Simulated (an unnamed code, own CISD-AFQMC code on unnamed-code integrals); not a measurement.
CH2Si, SMILES `[C]=[SiH2]` (near-degenerate triplet) (charge 0, multiplicity 3). This triplet lies within 0.05 eV of the relaxed singlet at the level B3LYP/cc-pVTZ // B3LYP-D3(BJ)/def2-TZVP (unnamed code).

Cartesian coordinates (Å):
```xyz
4

C      1.6932    -0.1493    -0.0642
Si    -0.0397     0.0035     0.2179
H     -0.7195     1.2894    -0.0766
H     -0.9340    -1.1436    -0.0770
```
Charge 0, spin multiplicity 3.

Frozen-core correlation energies in cc-pVDZ at a geometry from B3LYP-D3(BJ)/def2-TZVP, on an HF energy of -327.79451 Ha (<S^2> = 2.69). Wave-function levels are from the unnamed code, the walk from an own CISD-AFQMC code on the unnamed code integrals (time step 0.005/Ha, trial state from CCSD amplitudes, largest double 0.14).

```tsv
level	correlation energy (mHa)
MP2	-146.3
CCSD	-192.1
CCSD(T)	-199.8
CCSDT(Q)	-204.1
```

**Question.** What correlation energy does phaseless AFQMC give, and where does it lie among these levels?

**Answer.** -201.6 ± 0.3 mHa (one standard error). AFQMC minus each level: MP2 -55.3 mHa, CCSD -9.5 mHa, CCSD(T) -1.8 mHa, CCSDT(Q) +2.5 mHa. The trial state is poor here (a large double or spin contamination), so the constraint can bias the walk beyond its error bar.
